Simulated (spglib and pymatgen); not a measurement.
A powder of ScCu4Sn is cubic.

Simulated powder pattern, Cu Kα, λ = 1.54184 Å (kinematic, ideal powder, no thermal factors, no anomalous dispersion; the 18 strongest lines at most, above 1 %, up to 2θ = 90°):

```
2θ (°)  I/Imax (%)
------  ----------
21.66          8.6
25.07          8.5
35.75           32
42.18          100
44.16           36
51.45          2.6
56.45          2.3
58.06          3.2
64.22           11
68.64           29
75.73           23
79.87          1.4
81.24          1.7
86.67          4.6
```

Problem. Index the lines and give the lattice centring and cell parameters.

Solution. With 1/d² = (h² + k² + l²)/a², the values of sin²θ stand in the ratios 3 : 4 : 8 : 11 : 12 : 16 : 19 : 20 : 24 : 27 : 32 : 35 : 36 : 40. Centring F, a = 7.105 Å, b = 7.105 Å, c = 7.105 Å, α = 90.00°, β = 90.00°, γ = 90.00°. Lines: 21.66° (111), 25.07° (200), 35.75° (220), 42.18° (311), 44.16° (222), 51.45° (400), 56.45° (331), 58.06° (420), 64.22° (422), 68.64° (511)+(333), 75.73° (440), 79.87° (531), 81.24° (442)+(600), 86.67° (620). The structure behind the pattern has space group F-43m (No. 216); the lines alone need not fix it.

The structure is the DFT-relaxed one (GGA, GGA+U or r2SCAN) of Materials Project entry mp-1072944. By spglib and pymatgen, symprec 0.01 Å.
